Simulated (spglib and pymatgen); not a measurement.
```
CELL_PARAMETERS angstrom
      2.07020   -10.82301     0.00000
      2.07020    10.82301     0.00000
      0.00000     0.00000     4.12777
ATOMIC_POSITIONS crystal
  Gd 0.16844 0.83156 0.50000
  Gd 0.83156 0.16844 0.50000
  Ni 0.38983 0.61017 0.00000
  Ni 0.61017 0.38983 0.00000
  Ge 0.28345 0.71655 0.00000
  Ge 0.71655 0.28345 0.00000
  Ge 0.44283 0.55717 0.50000
  Ge 0.55717 0.44283 0.50000
  Ge 0.05726 0.94274 0.00000
  Ge 0.94274 0.05726 0.00000
```

Task: Compute the reciprocal basis b1, b2, b3 (a_i·b_j = 2π δ_ij).

Result: rows in 1/Å:
```
 1.5175  -0.2903   0.0000
 1.5175   0.2903   0.0000
 0.0000   0.0000   1.5222
```

Zone volume 1.341 Å⁻³.

Task: How many irreducible k-points remain of a Γ-centred 6×6×6 mesh, with time reversal?

Result: 52 of 216.

The structure is the DFT-relaxed one (GGA, GGA+U or r2SCAN) of Materials Project entry mp-1079303. Worked out with spglib and pymatgen to 0.01 Å.
